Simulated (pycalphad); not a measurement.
# Phase fractions of Al-0.8834Cr-3.824Mg-0.5868Cu (wt.%)

CALPHAD calculation (pycalphad, COST 507 light-alloy database (1999)), 1 atm. The data set is of 1999 and partly superseded. Not assessed as a whole: an extrapolation from subsystems, which can miss ternary compounds. Amounts are mole fractions of atoms. Diffusion is slow at the low end, where real alloys seldom reach equilibrium.

```json
[
 {"T (°C)": "777", "LIQUID": "1.000", "AL11CR2": "-", "AL13CR2": "-", "FCC_A1": "-", "SPHASE": "-", "TAU": "-", "ALMG_BETA": "-"},
 {"T (°C)": "697", "LIQUID": "0.978", "AL11CR2": "-", "AL13CR2": "0.022", "FCC_A1": "-", "SPHASE": "-", "TAU": "-", "ALMG_BETA": "-"},
 {"T (°C)": "617", "LIQUID": "0.274", "AL11CR2": "-", "AL13CR2": "0.023", "FCC_A1": "0.702", "SPHASE": "-", "TAU": "-", "ALMG_BETA": "-"},
 {"T (°C)": "537", "LIQUID": "-", "AL11CR2": "-", "AL13CR2": "0.028", "FCC_A1": "0.972", "SPHASE": "-", "TAU": "-", "ALMG_BETA": "-"},
 {"T (°C)": "457", "LIQUID": "-", "AL11CR2": "-", "AL13CR2": "0.032", "FCC_A1": "0.968", "SPHASE": "-", "TAU": "-", "ALMG_BETA": "-"},
 {"T (°C)": "377", "LIQUID": "-", "AL11CR2": "-", "AL13CR2": "0.033", "FCC_A1": "0.965", "SPHASE": "0.001", "TAU": "-", "ALMG_BETA": "-"},
 {"T (°C)": "297", "LIQUID": "-", "AL11CR2": "-", "AL13CR2": "0.034", "FCC_A1": "0.943", "SPHASE": "-", "TAU": "0.022", "ALMG_BETA": "-"},
 {"T (°C)": "217", "LIQUID": "-", "AL11CR2": "-", "AL13CR2": "0.034", "FCC_A1": "0.929", "SPHASE": "-", "TAU": "0.037", "ALMG_BETA": "-"},
 {"T (°C)": "137", "LIQUID": "-", "AL11CR2": "-", "AL13CR2": "0.034", "FCC_A1": "0.906", "SPHASE": "-", "TAU": "0.059", "ALMG_BETA": "-"}
]
```

Database names, with the compositions (at.%) that they take in these runs: AL11CR2: Al 85 Cr 15; AL13CR2: Al 87 Cr 13; SPHASE: Al 50 Mg 25 Cu 25; TAU: Al 52-56 Mg 39 Cu 4-9; ALMG_BETA: Al 61 Mg 39. FCC_A1 is fcc.
